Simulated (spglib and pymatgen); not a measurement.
**CeAsS: a form to analyse**

```cif
data_As2Ce2S2
_chemical_formula_sum 'Ce2 As2 S2'
_space_group_name_H-M_alt 'P4/nmm :1'
_space_group_IT_number 129
_space_group_name_Hall 'P 4ab 2ab -1ab'
_cell_length_a 3.94595
_cell_length_b 3.94595
_cell_length_c 8.39519
_cell_angle_alpha 90.000
_cell_angle_beta 90.000
_cell_angle_gamma 90.000
loop_
_space_group_symop_operation_xyz
  'x, y, z'
  '-y+1/2, x+1/2, z'
  '-x, -y, z'
  'y+1/2, -x+1/2, z'
  'x+1/2, -y+1/2, -z'
  '-y, -x, -z'
  '-x+1/2, y+1/2, -z'
  'y, x, -z'
  '-x+1/2, -y+1/2, -z'
  'y, -x, -z'
  'x+1/2, y+1/2, -z'
  '-y, x, -z'
  '-x, y, z'
  'y+1/2, x+1/2, z'
  'x, -y, z'
  '-y+1/2, -x+1/2, z'
loop_
_atom_site_label
_atom_site_type_symbol
_atom_site_symmetry_multiplicity
_atom_site_Wyckoff_symbol
_atom_site_fract_x
_atom_site_fract_y
_atom_site_fract_z
_atom_site_occupancy
Ce1 Ce 2 c 0.50000 0.00000 0.28841 1
As1 As 2 a 0.00000 0.00000 0.00000 1
S1 S 2 c 0.00000 0.50000 0.36597 1
```

Q: Which lines does a powder of this crystal give with Cu Kα1 radiation (λ = 1.54056 Å)?

A: Simulated powder pattern, Cu Kα1, λ = 1.54056 Å (kinematic, ideal powder, no thermal factors, no anomalous dispersion; the 30 strongest lines at most, above 1 %, up to 2θ = 90°):

```tsv
2θ (°)	d (Å)	I/Imax (%)	hkl
10.53	8.395	6.1	(001)
21.15	4.198	6.3	(002)
24.91	3.571	88	(101)
31.08	2.875	4.0	(102)
31.95	2.798	39	(003)
32.05	2.790	18	(110)
33.83	2.648	62	(111)
38.72	2.324	100	(112)
39.44	2.283	34	(103)
43.06	2.099	7.0	(004)
45.96	1.973	45	(200)
49.13	1.853	14	(104)
52.98	1.727	23	(211)
57.07	1.612	29	(203)
59.81	1.545	3.8	(105)
62.13	1.493	17	(213)
64.74	1.439	19	(115)
64.80	1.438	8.3	(204)
67.03	1.395	14	(220)
69.54	1.351	9.6	(214)
71.48	1.319	11	(106)
72.71	1.299	4.6	(301)
76.19	1.249	12	(223)
76.24	1.248	2.7	(310)
77.23	1.234	11	(311)
78.58	1.216	3.5	(215)
80.18	1.196	24	(312)
80.64	1.190	4.2	(303)
83.06	1.162	4.2	(224)
89.27	1.096	13	(216)
```

Structure: Materials Project mp-5908, relaxed with DFT. Analysis: spglib and pymatgen, 0.01 Å.
